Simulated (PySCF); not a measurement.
Gas-phase reaction: 2 CH2F + 4 C3H4 (propyne) → CH2CF2 + 6 C2H3 (vinyl)

Energies from PySCF, thermal terms from the rigid-rotor harmonic-oscillator model, ideal gas at 1 bar. † marks an energy on the PBE0/def2-TZVP geometry and frequencies; other levels use their own. 6-31G* has spherical d functions here. Open shells (unrestricted): CH2F (multiplicity 2), C2H3 (vinyl) (multiplicity 2); the rest are closed-shell singlets. B3LYP is the form with VWN-RPA correlation. CH2F: computed as isolated molecules; such fragments, hydroxides, amides, oligomers or adducts are transient or little studied in the gas.

```csv
level,"ΔH°(298 K), kJ"
B3LYP/6-31G*,685
B3LYP/def2-TZVP†,…
BLYP/def2-TZVP†,…
M06-2X/def2-TZVP†,751
PBE/def2-SVP,690
PBE/def2-TZVP†,696
r2SCAN/def2-TZVP†,…
LDA/def2-TZVP†,…
ωB97X-V/def2-TZVP†,740
```

**Question.** What belongs in the gaps?

**Answer.** 
- B3LYP/def2-TZVP†, ΔH°(298 K), kJ: 692
- BLYP/def2-TZVP†, ΔH°(298 K), kJ: 678
- r2SCAN/def2-TZVP†, ΔH°(298 K), kJ: 644
- LDA/def2-TZVP†, ΔH°(298 K), kJ: 795
